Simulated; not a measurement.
Process, species as SMILES: CCCCCO -> CCC[C@H](C)O
Each molecule is optimised on its own at B3LYP-D3(BJ)/def2-TZVP, one conformer each, not searched for the lowest. Frequencies are from the program.

Wanted: isomerisation energy (enthalpy at 298 K, with B3LYP-D3(BJ) rigid-rotor harmonic-oscillator terms), in kcal/mol. Cores are frozen in the correlated levels unless marked. Spin-orbit coupling is left out. Non-relativistic. Basis-set limits of correlation are two-point, X^-3; Hartree-Fock from the larger set.

From measured enthalpies of formation at 298 K: -3.9 kcal/mol (CCCCCO -70.4, CRC Handbook; CCC[C@H](C)O -74.3, CRC Handbook). It holds spin-orbit effects, and any other conformers, which the calculations lack, and core correlation, which the frozen-core levels lack. This is an older compilation, not checked against later work.

```
level                                         program  isomerisation energy (kcal/mol)  error against measurement
-------------------------------------  --------------  -------------------------------  -------------------------
HF/6-31G                                      unnamed                             -4.4                       -0.5
HF/cc-pVTZ                                    unnamed                             -3.3                        0.6
HF/aug-cc-pVQZ                                unnamed                             -3.2                        0.7
revPBE-D4/def2-TZVPD                  unnamed + dftd4                             -4.1                       -0.2
PBE0/6-31G*                                   unnamed                             -3.9                        0.0
r2SCANh/def2-TZVPD                            unnamed                             -4.3                       -0.4
LC-wPBE-D4/def2-TZVPD                 unnamed + dftd4                             -4.2                       -0.3
wB97X-V/def2-TZVPD                            unnamed                             -4.2                       -0.3
B2PLYP/def2-TZVPD                             unnamed                             -4.0                       -0.1
RPA@PBE/cc-pVQZ                               unnamed                             -4.0                       -0.1
SCS-MP2/6-31G*                                unnamed                             -4.8                       -0.9
SCS-MP2/aug-cc-pVDZ                           unnamed                             -4.5                       -0.6
SCS-MP2/cc-pwCVTZ                             unnamed                             -4.3                       -0.4
CCSD(T) with core electrons/cc-pwCVTZ         unnamed                             -4.5                       -0.6
CCSD(T)/CBS(cc-pVTZ,cc-pVQZ)                  unnamed                             -4.4                       -0.5
```
